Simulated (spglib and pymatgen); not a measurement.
Space group I4/mmm (No. 139); a = b = 3.899 Å, c = 28.198 Å, α = β = γ = 90.00°

| atom | site | symmetry | x | y | z |
|---|---|---|---|---|---|
| Sr | 4e | 4mm | 0.0000 | 0.0000 | 0.2976 |
| Sr | 4e | 4mm | 0.0000 | 0.0000 | 0.4315 |
| V | 4e | 4mm | 0.0000 | 0.0000 | 0.1392 |
| V | 2a | 4/mmm | 0.0000 | 0.0000 | 0.0000 |
| O | 4e | 4mm | 0.0000 | 0.0000 | 0.2091 |
| O | 8g | 2mm. | 0.0000 | 0.5000 | 0.1384 |
| O | 4e | 4mm | 0.0000 | 0.0000 | 0.0687 |
| O | 4c | mmm. | 0.0000 | 0.5000 | 0.0000 |

Generate every atomic position in the conventional cell.

34 atoms, in fractional coordinates:

```
atom       x       y       z
----  ------  ------  ------
Sr    0.0000  0.0000  0.2976
Sr    0.0000  0.0000  0.7024
Sr    0.5000  0.5000  0.2024
Sr    0.5000  0.5000  0.7976
Sr    0.0000  0.0000  0.4315
Sr    0.0000  0.0000  0.5685
Sr    0.5000  0.5000  0.0685
Sr    0.5000  0.5000  0.9315
V     0.0000  0.0000  0.1392
V     0.0000  0.0000  0.8608
V     0.5000  0.5000  0.3608
V     0.5000  0.5000  0.6392
V     0.0000  0.0000  0.0000
V     0.5000  0.5000  0.5000
O     0.0000  0.0000  0.2091
O     0.0000  0.0000  0.7909
O     0.5000  0.5000  0.2909
O     0.5000  0.5000  0.7091
O     0.0000  0.5000  0.1384
O     0.0000  0.5000  0.3616
O     0.0000  0.5000  0.6384
O     0.0000  0.5000  0.8616
O     0.5000  0.0000  0.1384
O     0.5000  0.0000  0.3616
O     0.5000  0.0000  0.6384
O     0.5000  0.0000  0.8616
O     0.0000  0.0000  0.0687
O     0.0000  0.0000  0.9313
O     0.5000  0.5000  0.4313
O     0.5000  0.5000  0.5687
O     0.0000  0.5000  0.0000
O     0.0000  0.5000  0.5000
O     0.5000  0.0000  0.0000
O     0.5000  0.0000  0.5000
```

Coordinates from mp-21303 of the Materials Project (computed, not measured). By spglib and pymatgen, symprec 0.01 Å.
